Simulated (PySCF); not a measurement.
Gas-phase reaction: 2 AlHCl₂ + 2 H + N₂ = 2 AlCl₂NH₂

Energies from PySCF, thermal terms from the rigid-rotor harmonic-oscillator model, ideal gas at 1 bar. † marks an energy on the PBE0/def2-TZVP geometry and frequencies; other levels use their own. MP2 freezes the core. 6-31G* has spherical d functions here. Open shells (unrestricted): H (multiplicity 2); the rest are closed-shell singlets. B3LYP is the form with VWN-RPA correlation. AlHCl₂, AlCl₂NH₂: computed as isolated molecules; such fragments, hydroxides, amides, oligomers or adducts are transient or little studied in the gas. MP2 isn't extrapolated to the basis-set limit; its ΔH°(298 K) is -602.9 kJ in def2-SVP and -675.0 kJ in def2-TZVPP. The harmonic model lacks anharmonicity and excited electronic states, which grow with temperature; levels with a mode under 35 cm⁻¹ are left out.

| level | ΔE electronic, kJ | ΔH°(298 K), kJ | ΔS°(298 K), J/K | ΔG°(1000 K), kJ |
|---|---|---|---|---|
| B3LYP/6-31G* | -723 | -650 | -352 | -292 |
| BLYP/def2-TZVP† | -721 | -647 | -353 | -288 |
| MP2/def2-SVP† | -676 | -603 | -353 | -244 |
| PBE/def2-SVP | -732 | -662 | -350 | -307 |
| PBE/def2-TZVP† | -748 | -675 | -353 | -316 |
| PBE0/def2-QZVP† | -782 | -708 | -353 | -349 |
| LDA/def2-TZVP† | -885 | -811 | -353 | -452 |
ΔH° is lowest at LDA/def2-TZVP† and highest at MP2/def2-SVP†. No reference value is set beside these.
